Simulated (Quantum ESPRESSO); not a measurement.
## Quick settings and what they miss: MgZn3 (P1, 4 atoms in the cell)

Self-consistent single point.

```
MgZn3
1.0
    3.96629     0.00000     0.00000
    0.00000     3.96629     0.00000
    0.00000     0.00000     3.96629
Mg Zn
1 3
Direct
  0.00582   0.99563   0.99794
  0.49627   0.50269   0.00584
  0.99864   0.49920   0.50187
  0.49927   0.00248   0.49435
```

Method of the run: LDA (PZ), GBRV 1.5 ultrasoft (LDA) pseudopotentials (plane waves; Quantum ESPRESSO).

Base settings: ecutwfc = 50 Ry; ecutrho = 250 Ry; occupations = smearing; smearing = gaussian; degauss = 0.0147 Ry; potentials = {Mg: mg_lda_v1.4.uspp.F.UPF, Zn: zn_lda_v1.uspp.F.UPF}; K_POINTS = automatic 6 6 6 0 0 0; conv_thr = 1e-10 Ry.

Tight run (finer mesh or higher cutoff; not a proven limit): ecutwfc: 50 Ry → 70 Ry; ecutrho: 250 Ry → 350 Ry; conv_thr: 1e-10 Ry → 7.3e-11 Ry; K_POINTS: automatic 6 6 6 0 0 0 → automatic 9 9 9 0 0 0. It gave Fermi level (on the code's own zero) 11.56 eV; pressure -3.76 GPa; largest force (vector length) 0.177 eV/Å.

Quick runs, as changes from the base:
- A: the base itself
- B: ecutwfc: 50 Ry → 25 Ry; ecutrho: 250 Ry → 125 Ry; smearing: gaussian → fermi-dirac; K_POINTS: automatic 6 6 6 0 0 0 → automatic 4 4 4 0 0 0
- C: ecutwfc: 50 Ry → 35 Ry; ecutrho: 250 Ry → 280 Ry; smearing: gaussian → methfessel-paxton; degauss: 0.0147 Ry → 0.0099958 Ry; conv_thr: 1e-10 Ry → 7.3e-05 Ry; pseudopotentials: {Mg: mg_lda_v1.4.uspp.F.UPF, Zn: zn_lda_v1.uspp.F.UPF} → {Mg: Mg.pbe-n-kjpaw_psl.0.3.0.UPF, Zn: Zn_pbe_v1.uspp.F.UPF}; K_POINTS: automatic 6 6 6 0 0 0 → automatic 4 4 4 0 0 0; input_dft: default → pbesol [PBEsol]
- D: K_POINTS: automatic 6 6 6 0 0 0 → automatic 4 4 4 1 1 1
- E: ecutwfc: 50 Ry → 30 Ry; ecutrho: 250 Ry → 150 Ry
- F: ecutwfc: 50 Ry → 40 Ry; ecutrho: 250 Ry → 200 Ry; conv_thr: 1e-10 Ry → 7.3e-06 Ry

Energies are extrapolated to zero smearing width, which holds to low order in the width alone (under cold and Methfessel-Paxton smearing the free energy itself is taken).

Dashes: time of B, C, under 30 s; energy of C, another energy zero; pressure of C, F, not trusted under this conv_thr with d or f elements.

† marks runs with another functional, U, potentials or spin treatment: their distance from the tight run is not a convergence error alone.

The count of work is k-points × plane waves × bands × iterations; it is no time. Core times come from one kind of shared machine and are given to one figure; runs under 30 s give none.

The starting cell comes from a database of computed structures (which also holds hypothetical and non-ambient phases and stackings), without a prior relaxation at this level. Its atoms were displaced at random from the sites of space group no. 221. In the base run, with a pressure of about -4 GPa the cell is away from its equilibrium volume at this level.

| run | energy less tight (meV/atom) | pressure less tight (GPa) | largest miss in a force vector (eV/Å) | count of work / tight | core time / tight (rough) |
|---|---|---|---|---|---|
| A | 15.5 | 0.10 | 0.011 | 0.20 | 0.2 |
| B | 4328.8 | -267.78 | 0.013 | 0.024 | – |
| C† | – | – | 0.032 | 0.015 | – |
| D | 25.1 | 0.32 | 0.008 | 0.058 | 0.07 |
| E | 641.5 | -55.22 | 0.010 | 0.087 | 0.1 |
| F | 30.5 | – | 0.076 | 0.068 | 0.09 |

Among the runs at the tight run's level, the energy misses run from 15.5 to 4328.8 meV/atom.
